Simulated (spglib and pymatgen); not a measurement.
Given:

```yaml
crystal:
  lattice:
    - [10.30449, 0.00000, 0.00000]
    - [0.00000, 3.93208, 0.00000]
    - [0.00000, 0.00000, 10.94373]
  atoms:
    - { symbol: Ba, position: [0.04880, 0.25000, 0.82360] }
    - { symbol: Ba, position: [0.95120, 0.75000, 0.17640] }
    - { symbol: Ba, position: [0.45120, 0.75000, 0.32360] }
    - { symbol: Ba, position: [0.54880, 0.25000, 0.67640] }
    - { symbol: Ti, position: [0.23210, 0.75000, 0.60280] }
    - { symbol: Ti, position: [0.76790, 0.25000, 0.39720] }
    - { symbol: Ti, position: [0.26790, 0.25000, 0.10280] }
    - { symbol: Ti, position: [0.73210, 0.75000, 0.89720] }
    - { symbol: Ti, position: [0.85370, 0.75000, 0.59180] }
    - { symbol: Ti, position: [0.14630, 0.25000, 0.40820] }
    - { symbol: Ti, position: [0.64630, 0.25000, 0.09180] }
    - { symbol: Ti, position: [0.35370, 0.75000, 0.90820] }
    - { symbol: O, position: [0.23560, 0.75000, 0.77990] }
    - { symbol: O, position: [0.76440, 0.25000, 0.22010] }
    - { symbol: O, position: [0.26440, 0.25000, 0.27990] }
    - { symbol: O, position: [0.73560, 0.75000, 0.72010] }
    - { symbol: O, position: [0.32710, 0.25000, 0.93040] }
    - { symbol: O, position: [0.67290, 0.75000, 0.06960] }
    - { symbol: O, position: [0.17290, 0.75000, 0.43040] }
    - { symbol: O, position: [0.82710, 0.25000, 0.56960] }
    - { symbol: O, position: [0.30090, 0.75000, 0.08270] }
    - { symbol: O, position: [0.69910, 0.25000, 0.91730] }
    - { symbol: O, position: [0.19910, 0.25000, 0.58270] }
    - { symbol: O, position: [0.80090, 0.75000, 0.41730] }
    - { symbol: O, position: [0.51270, 0.75000, 0.85170] }
    - { symbol: O, position: [0.48730, 0.25000, 0.14830] }
    - { symbol: O, position: [0.98730, 0.25000, 0.35170] }
    - { symbol: O, position: [0.01270, 0.75000, 0.64830] }
    - { symbol: O, position: [0.60000, 0.25000, 0.42510] }
    - { symbol: O, position: [0.40000, 0.75000, 0.57490] }
    - { symbol: O, position: [0.90000, 0.75000, 0.92510] }
    - { symbol: O, position: [0.10000, 0.25000, 0.07490] }
```

Problem. What is the symmetry of this crystal? Give space group, standard cell and sites.

Solution. Orthorhombic, point group mmm, Pearson symbol oP32; the primitive cell holds 32 atoms. Sites, in one of the equivalent choices of origin:

Space group Pnma (No. 62); a = 10.3045 Å, b = 3.9321 Å, c = 10.9437 Å, α = β = γ = 90.00°

```csv
atom,site,symmetry,x,y,z
Ba,4c,.m.,0.0488,0.2500,0.8236
Ti,4c,.m.,0.2679,0.2500,0.1028
Ti,4c,.m.,0.1463,0.2500,0.4082
O,4c,.m.,0.2644,0.2500,0.2799
O,4c,.m.,0.1729,0.7500,0.4304
O,4c,.m.,0.1991,0.2500,0.5827
O,4c,.m.,0.4873,0.2500,0.1483
O,4c,.m.,0.1000,0.2500,0.0749
```

Coordinates from mp-558159 of the Materials Project (computed, not measured). Analysis: spglib and pymatgen, 0.01 Å.
